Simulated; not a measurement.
Worked example: self-consistent single point of CsMgCl3 (P6_3/mmc, 10 atoms in the cell) in the unnamed code

Method: r2SCAN, default PAW files made with PBE (plane waves; the unnamed code).

Input:

Input for the unnamed code:
```yaml
# CsMgCl3
crystal:
  lattice:
    - [7.46012000, 0.00000000, 0.00000000]
    - [-3.73006000, 6.46065300, 0.00000000]
    - [0.00000000, 0.00000000, 6.37356600]
  atoms:
    - { symbol: Cs, position: [0.33333300, 0.66666700, 0.75000000] }
    - { symbol: Cs, position: [0.66666700, 0.33333300, 0.25000000] }
    - { symbol: Mg, position: [0.00000000, 0.00000000, 0.00000000] }
    - { symbol: Mg, position: [0.00000000, 0.00000000, 0.50000000] }
    - { symbol: Cl, position: [0.14620000, 0.29240000, 0.25000000] }
    - { symbol: Cl, position: [0.70760000, 0.85380000, 0.25000000] }
    - { symbol: Cl, position: [0.14620000, 0.85380000, 0.25000000] }
    - { symbol: Cl, position: [0.85380000, 0.70760000, 0.75000000] }
    - { symbol: Cl, position: [0.29240000, 0.14620000, 0.75000000] }
    - { symbol: Cl, position: [0.85380000, 0.14620000, 0.75000000] }
kpoints:
  mp_grid: { grid: [3, 3, 3] }
hamiltonian:
  xc: r2scan
  pseudopotentials: { kind: paw }
scf:
  occupations: { method: fermi_dirac, width: 0.05 }
output:
  forces: true
  eigenvalues: true
  stress: true
```

Output (repeated stretches shortened):

```
WARN the atoms were moved onto the symmetric positions of the space group found under crystal.symmetry.tolerance 1.0e-5 (fractional …
WARN basis.ecutwfc = 500 eV, the default
WARN dft: RAYON_NUM_THREADS=1 ignored (pool sized by the plan → 1); use --threads N
Pseudopotentials: kind: paw
Pseudopotential: Cs, paw, valence charge 9
Pseudopotential: Mg, paw, valence charge 10
Pseudopotential: Cl, paw, valence charge 7
Crystal: 10 atoms, lattice volume = 307.188 Å³
Basis set: ecut = 500 eV, 7793 PW (Γ), exchange–correlation on 240×240×192 points (64 copies of the dense FFT grid, shifted against one another)
Bands: 50, of which v1, the nominal top of the filled ones, is band 40 counted from 1 (39 counted from 0)
Symmetry: 24 space group operations
Space group: P63/mmc (ITA 194), of the structure as read, at distance tolerance 6.7e-5 Å
k-points: 6 of 27
PAW frozen core: Cs, regenerated for the run's functional
PAW frozen core: Mg, regenerated for the run's functional
PAW frozen core: Cl, regenerated for the run's functional
Initial density: superposition of atomic densities (neutral atoms: chi_scale 0, normalization atom), corrected by the library's trained network
Initial wavefunctions: pseudopotential atomic-orbital guess
Eigensolver: davidson
Functional: x = r2scan, c = r2scan; τ floored in thin density (d = 2e-4 eV/Å³)
SCF iter   1: F=—  HF=-21748.232166 eV  |F-HF|=—  |Δ(HF+E_count)|=         —  Δρ=4.69e-3  dr2=4.31e-2  dr2_τ=2.49e-2  ethr=1.77e-3  ⟨swp⟩=9.5  Hψ=1397  notcnv=0
all-band conjugate gradients solve this SCF's bands
preconditioner: auto → Resta (q_TF=auto, 2.180 Å⁻¹)
SCF iter   2: F=—  HF=-21748.358115 eV  |F-HF|=—  |Δ(HF+E_count)|=   1.26e-1  Δρ=2.30e-3  dr2=1.13e-2  dr2_τ=3.86e-4  ethr=5.38e-5  ⟨swp⟩=2.2  Hψ=624  notcnv=0  defer=25
SCF iter   3: F=—  HF=-21748.356319 eV  |F-HF|=—  |Δ(HF+E_count)|=   1.80e-3  Δρ=4.67e-4  dr2=4.91e-4  dr2_τ=7.34e-5  ethr=1.42e-5  ⟨swp⟩=3.0  Hψ=580  notcnv=0  defer=25
SCF iter   4: F=—  HF=-21748.356368 eV  |F-HF|=—  |Δ(HF+E_count)|=   4.88e-5  Δρ=7.70e-5  dr2=1.60e-5  dr2_τ=1.12e-6  ethr=6.14e-7  ⟨swp⟩=3.0  Hψ=503  notcnv=0  defer=25
SCF iter   5: F=—  HF=-21748.356591 eV  |F-HF|=—  |Δ(HF+E_count)|=   2.23e-4  Δρ=1.43e-5  dr2=6.22e-7  dr2_τ=5.08e-8  ethr=2.00e-8  ⟨swp⟩=2.2  Hψ=440  notcnv=0  defer=25
SCF iter   6: F=-21748.356591 eV  HF=-21748.356591 eV  |F-HF|=3.19e-8  |Δ(HF+E_count)|=   5.57e-7  Δρ=3.12e-6  dr2=3.48e-8  dr2_τ=1.86e-9  ethr=1.25e-10  ⟨swp⟩=13.2  Hψ=1612  notcnv=0
SCF 1 converged in 6 iterations: F = -21748.356591 eV  dr2 = 3.48e-8
SCF converged after 6 iterations
Free energy (F): -21748.356591 eV
Harris-Foulkes:  -21748.356591 eV  (|F-HF|=3.19e-8)
Internal energy: -21748.356591 eV  (E = F + TS)
E sigma→0 (E₀):  -21748.356591 eV
Fermi energy:    4.294791 eV
--- Per-component energies (eV) ---
  E_band       = -1053.239437
  E_kinetic    = 1407.620813
  E_local      = -6796.379688  (includes V_loc(G=0)·N_el)
  E_nonlocal   = 419.171749
  E_hartree    = 2562.056377
  E_xc         = -1009.396666
  E_vxc        = -1170.581138  (∫ρ·V_xc dr)
  E_paw        = -14779.002109  (= ΣΔE_a)
  E_vpaw       = -99.257634  (= ΣTr[D̂ρ^β])
  E_aug_tail   = 0.000216  (compensation charges beyond the density's cutoff)
  E_vtau       = 62.076840  (kinetic-family band-sum trace: ∫τ·v_τ [+ j·A + Jᵃ·Aᵃ] dr)
  E_ewald      = -3551.656185
  E_core_change = -0.771099  (= ΣΔE_core)
  E_smearing   = -0.000000  (= −TS)
  E_closure    = 0.000000  (closes the sum)
  Σ components = -21748.356591   (vs F -21748.356591, Δ=0.00e0)
--- Forces (eV/Å), atoms counted from 1 ---
  atom   1  Cs     0.00000000     0.00000000     0.00000000
  atom   2  Cs     0.00000000    -0.00000000     0.00000000
  atom   3  Mg     0.00000000     0.00000000     0.00000000
  atom   4  Mg     0.00000000    -0.00000000     0.00000000
  atom   5  Cl     0.00000000     0.59597279     0.00000000
  atom   6  Cl    -0.51612758    -0.29798640     0.00000000
  atom   7  Cl     0.51612758    -0.29798640     0.00000000
  atom   8  Cl     0.00000000    -0.59597279     0.00000000
  atom   9  Cl     0.51612758     0.29798640     0.00000000
  atom  10  Cl    -0.51612758     0.29798640     0.00000000
  max |Σ_I F_I| component: 1.11e-16 eV/Å
--- Stress (GPa, compression-positive) ---
        0.792492       0.000000       0.000000
       -0.000000       0.792492       0.000000
        0.000000       0.000000      -0.741070
  P = ⅓ Tr σ = 0.2813 GPa (2.813 kbar)
  The stress holds the Pulay correction. Without it, at fixed plane waves, as pw.x and ABINIT print it: P = 0.2698 GPa
--- Band table (eV; the first three rows and the last of 6) ---
  k-point 0: bands = ["-74.7681", "-74.7672", "-39.8796", "-39.8748", "-39.8748", "-39.8725", "-39.8725", "-39.8609", "-18.3672", "-18.3558", "-12.6833", "-12.2289", "-12.0312", "-12.0312", "-11.8426", "-11.8426", "-4.9179", "-4.9179", "-4.9122", [...]
  k-point 1: bands = ["-74.7679", "-74.7674", "-39.8750", "-39.8742", "-39.8742", "-39.8731", "-39.8731", "-39.8656", "-18.3639", "-18.3582", "-12.5790", "-12.3525", "-11.9844", "-11.9844", "-11.8901", "-11.8901", "-4.9038", "-4.9038", "-4.8778", [...]
  k-point 2: bands = ["-74.7681", "-74.7672", "-39.8796", "-39.8748", "-39.8748", "-39.8725", "-39.8725", "-39.8609", "-18.3642", "-18.3577", "-12.6749", "-12.2111", "-12.0547", "-12.0356", "-11.8664", "-11.8410", "-4.8842", "-4.8764", "-4.8239", [...]
  k-point 5: bands = ["-74.7679", "-74.7674", "-39.8750", "-39.8742", "-39.8742", "-39.8731", "-39.8731", "-39.8656", "-18.3603", "-18.3603", "-12.5601", "-12.3257", "-12.0115", "-12.0115", "-11.9052", "-11.9052", "-4.8577", "-4.8577", "-4.8133", [...]
```

The run converged in 6 iterations.

The starting cell was generated: these elements placed on a structure prototype, without a prior relaxation; it need not be a known phase or ordering of this composition. The unnamed code's pressure includes its estimate of the finite-basis (Pulay) stress.
